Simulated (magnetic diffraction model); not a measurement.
**Magnetic neutron pattern of RbPr**

Space group P4/mmm (no. 123), a = 4.9280 Å, c = 5.0660 Å.

```csv
site,atom,x,y,z
1d,Pr,1/2,1/2,1/2
1a,Rb,0,0,0
```

This is a made-up structure (elements placed in a structure type, unrelaxed), so the numbers test the method and describe no known phase.

Only Pr is taken to order (form factors of Pr3+); orders and moment sizes are assumed, and not adapted to the symmetry. Radiation: neutrons of λ = 1.909 Å, 3° to 75°; isotropic B of 0.43 Å² (Pr) and 0.55 Å² (Rb). Simulated constant-wavelength pattern: nuclear and magnetic terms add, the magnetic one as |2.695 fm × Σ f S⊥ exp(2πi Q·r) exp(−B s²)|², summed over all Q at one angle with the factor 1/(sin²θ cos θ). For a modulated order the moment at position r is S exp(−2πi k·r) + c.c., with S = m/2 for a sine wave of amplitude m and S = m(u + iv)/2 for moments turning in a plane, u and v being orthogonal unit vectors in it; the phase factor of the sum at Q = H + k is then exp(2πi H·r). Free-ion form factors, Sears's scattering lengths of 1992, no absorption; a label names one of the reflections at its angle. The strongest nuclear line in the range is 100, and lines under 0.2 are left out.

Assume the order k = (0 1/3 0), moments turning in the plane of [100] and [001], 1.26 μB on Pr.

Q: Where does magnetic intensity appear, and how strong is it?

```tsv
2θ (°)	index	nuclear	magnetic
7.40	(0 1/3 0)	0.0	18.1
14.84	(0 2/3 0)	0.0	4.4
21.72	(0 0 1)	2.3	0.0
22.34	(1 0 0)	4.4	0.0
22.98	(0 1/3 1)	0.0	2.0
23.56	(1 1/3 0)	0.0	1.9
26.41	(0 2/3 1)	0.0	1.8
26.92	(1 2/3 0)	0.0	1.7
29.93	(0 4/3 0)	0.0	1.0
31.35	(1 0 1)	100.0	0.0
31.80	(1 1 0)	48.7	0.0
32.26	(1 1/3 1)	0.0	1.9
34.85	(1 2/3 1)	0.0	1.8
37.29	(0 4/3 1)	0.0	1.1
37.67	(1 4/3 0)	0.0	1.7
38.84	(1 1 1)	3.0	0.0
43.90	(1 4/3 1)	0.0	2.1
44.23	(1 5/3 0)	0.0	0.8
44.27	(0 0 2)	13.1	0.0
44.95	(0 1/3 2)	0.0	0.4
45.58	(2 0 0)	24.9	0.0
46.25	(2 1/3 0)	0.0	0.4
46.95	(0 2/3 2)	0.0	0.4
48.20	(2 2/3 0)	0.0	0.4
49.79	(1 5/3 1)	0.0	1.1
50.14	(1 0 2)	1.9	0.0
50.76	(1 1/3 2)	0.0	0.7
51.03	(2 0 1)	1.8	0.0
51.33	(2 1 0)	1.8	0.0
51.64	(2 1/3 1)	0.0	0.6
52.58	(1 2/3 2)	0.0	0.6
53.45	(2 2/3 1)	0.0	0.6
53.74	(0 7/3 0)	0.0	0.3
54.37	(0 4/3 2)	0.0	0.4
55.49	(2 4/3 0)	0.0	0.3
55.53	(1 1 2)	35.2	0.0
56.37	(2 1 1)	68.6	0.0
58.63	(0 7/3 1)	0.0	0.4
58.90	(1 7/3 0)	0.0	0.4
59.50	(1 4/3 2)	0.0	0.9
60.30	(2 4/3 1)	0.0	0.5
60.56	(2 5/3 0)	0.0	0.3
63.55	(1 7/3 1)	0.0	0.7
64.37	(1 5/3 2)	0.0	0.5
65.14	(2 5/3 1)	0.0	0.5
65.42	(2 0 2)	26.9	0.0
65.95	(2 1/3 2)	0.0	0.3
66.44	(2 2 0)	13.2	0.0
```
(The table stops after 48 lines; 13 more lie at higher angle.)

The strongest magnetic line in the range is (0 1/3 0) at 7.40° (18.1). On top of the Lorentz factor, which all lines share, magnetic lines fade with angle because f falls: for Pr3+ it is 0.97, 0.88, 0.76 and 0.50 at sin θ/λ = 0.1, 0.2, 0.3 and 0.5 Å⁻¹, while nuclear lengths stay constant. The order has no net moment.

[Logs are printed without paths, hosts, clocks, repeated set-up lines and the standing remarks that a program may print on its own settings, such as how far it seeks lower states.]
